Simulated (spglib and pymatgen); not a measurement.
**K2TaNbO6 in Fm-3m**

Space group Fm-3m (No. 225); a = b = c = 8.089 Å, α = β = γ = 90.00°

```tsv
atom	site	symmetry	x	y	z
K	8c	-43m	0.2500	0.2500	0.2500
Ta	4b	m-3m	0.5000	0.5000	0.5000
Nb	4a	m-3m	0.0000	0.0000	0.0000
O	24e	4m.m	0.0000	0.0000	0.2510
```

### Question
List all atoms of the conventional cell.

### Answer
40 atoms, in fractional coordinates:

```tsv
atom	x	y	z
K	0.2500	0.2500	0.2500
K	0.2500	0.2500	0.7500
K	0.2500	0.7500	0.2500
K	0.2500	0.7500	0.7500
K	0.7500	0.2500	0.2500
K	0.7500	0.2500	0.7500
K	0.7500	0.7500	0.2500
K	0.7500	0.7500	0.7500
Ta	0.0000	0.0000	0.5000
Ta	0.0000	0.5000	0.0000
Ta	0.5000	0.0000	0.0000
Ta	0.5000	0.5000	0.5000
Nb	0.0000	0.0000	0.0000
Nb	0.0000	0.5000	0.5000
Nb	0.5000	0.0000	0.5000
Nb	0.5000	0.5000	0.0000
O	0.0000	0.0000	0.2510
O	0.0000	0.0000	0.7490
O	0.0000	0.2490	0.5000
O	0.0000	0.2510	0.0000
O	0.0000	0.5000	0.2490
O	0.0000	0.5000	0.7510
O	0.0000	0.7490	0.0000
O	0.0000	0.7510	0.5000
O	0.2490	0.0000	0.5000
O	0.2490	0.5000	0.0000
O	0.2510	0.0000	0.0000
O	0.2510	0.5000	0.5000
O	0.5000	0.0000	0.2490
O	0.5000	0.0000	0.7510
O	0.5000	0.2490	0.0000
O	0.5000	0.2510	0.5000
O	0.5000	0.5000	0.2510
O	0.5000	0.5000	0.7490
O	0.5000	0.7490	0.5000
O	0.5000	0.7510	0.0000
O	0.7490	0.0000	0.0000
O	0.7490	0.5000	0.5000
O	0.7510	0.0000	0.5000
O	0.7510	0.5000	0.0000
```

Structure: Materials Project mp-1207114, relaxed with DFT. Analysis: spglib and pymatgen, 0.01 Å.
